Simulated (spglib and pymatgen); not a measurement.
The cell below is in an arbitrary setting: basis, origin, orientation and order of atoms are not standard.

```
Yb5(Ni2Sn5)2
1.0
  -12.47295    -5.31677    -3.20717
   -1.71730     4.15463    -0.20874
    4.92466    -3.50933   -13.33471
Ni Sn Yb
8 20 10
Cartesian
 -0.65286  -0.49313  -3.87736
 -9.65826  -4.49145  -9.37030
 -7.26052  -3.82454 -15.82290
 -0.99839  -1.16100 -14.32766
 -5.49644  -2.87128 -11.36260
  1.05061  -0.12795 -10.62343
 -3.44745  -1.83823  -7.65837
 -7.00034  -3.15139  -4.56522
  2.86251  -1.78232  -9.94348
 -6.95284  -6.07728 -14.67713
 -5.82414  -2.78137  -6.87721
 -1.33025  -0.90145  -6.43134
 -8.24864  -6.39334 -10.30733
  1.05958   0.00723  -8.00669
-10.72074  -4.81223  -7.01383
 -5.08718   0.20187  -2.07752
  2.79047   0.49413 -12.55586
 -6.32294  -2.74308  -2.01124
 -5.59104  -5.37153 -11.83381
 -4.28331   0.30824  -6.57380
 -7.23630  -3.49335  -9.43017
 -1.10993  -1.07642 -11.72668
 -5.50542  -3.00646 -13.97934
 -3.33591  -1.92280 -10.25935
 -6.75819  -0.62145  -4.71701
 -1.82906  -0.86315  -1.56537
 -9.40540  -4.14907  -4.63592
 -2.61230   1.13156  -3.93431
 -2.36180  -4.07986 -12.69202
 -9.26087  -1.56597  -2.92670
 -0.36673  -3.07400  -9.08527
-12.60986  -3.04521  -4.81644
 -9.23358  -1.76145  -7.04205
  1.44643  -2.50823 -12.74142
 -0.10963   2.07608  -5.72462
 -3.82660  -1.82226  -4.22129
 -8.45939  -4.15800 -12.59660
 -4.17496  -4.64563  -9.03587
```

### Question
Find the space group, the conventional cell and the occupied Wyckoff positions.

### Answer
Tetragonal, point group 4/mmm, Pearson symbol tP38; the primitive cell holds 38 atoms. Sites, in one of the equivalent choices of origin:

Space group P4/mbm (No. 127); a = b = 13.933 Å, c = 4.500 Å, α = β = γ = 90.00°

```json
[
 {"atom": "Yb", "site": "2a", "symmetry": "4/m..", "x": "0.0000", "y": "0.0000", "z": "0.0000"},
 {"atom": "Yb", "site": "4h", "symmetry": "m.2m", "x": "0.3208", "y": "0.1792", "z": "0.5000"},
 {"atom": "Yb", "site": "4h", "symmetry": "m.2m", "x": "0.1077", "y": "0.3923", "z": "0.5000"},
 {"atom": "Ni", "site": "8i", "symmetry": "m..", "x": "0.2460", "y": "0.0329", "z": "0.0000"},
 {"atom": "Sn", "site": "8i", "symmetry": "m..", "x": "0.1491", "y": "0.1985", "z": "0.0000"},
 {"atom": "Sn", "site": "8j", "symmetry": "m..", "x": "0.1637", "y": "0.0099", "z": "0.5000"},
 {"atom": "Sn", "site": "4g", "symmetry": "m.2m", "x": "0.4290", "y": "0.0710", "z": "0.0000"}
]
```

Structure: Materials Project mp-1198689, relaxed with DFT. Analysis: spglib and pymatgen, 0.01 Å.
